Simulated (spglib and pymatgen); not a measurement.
Space group Pmn2₁ (No. 31); a = 3.5186 Å, b = 6.3023 Å, c = 15.0058 Å, α = β = γ = 90.00°

```csv
atom,site,symmetry,x,y,z
Te,2a,m..,0.0000,0.2042,0.4102
Te,2a,m..,0.0000,0.3027,0.8693
Te,2a,m..,0.5000,0.1423,0.1459
Te,2a,m..,0.0000,0.6480,0.1048
W,2a,m..,0.0000,0.0440,0.0147
W,2a,m..,0.5000,0.3996,0.0003
```

Task: How many optical modes are there at Γ, of which symmetry, and which show in IR and Raman spectra?

Result: Point group mm2, 12 atoms in the primitive cell, 36 modes. Γ = 12A1 + 6A2 + 6B1 + 12B2. Acoustic: A1 + B1 + B2. IR active: 11A1 + 5B1 + 11B2. Raman active: 11A1 + 6A2 + 5B1 + 11B2. Silent: none. (Labels as in phonopy's character tables, standard setting.)

Coordinates from mp-22693 of the Materials Project (computed, not measured). By spglib and pymatgen, symprec 0.01 Å.
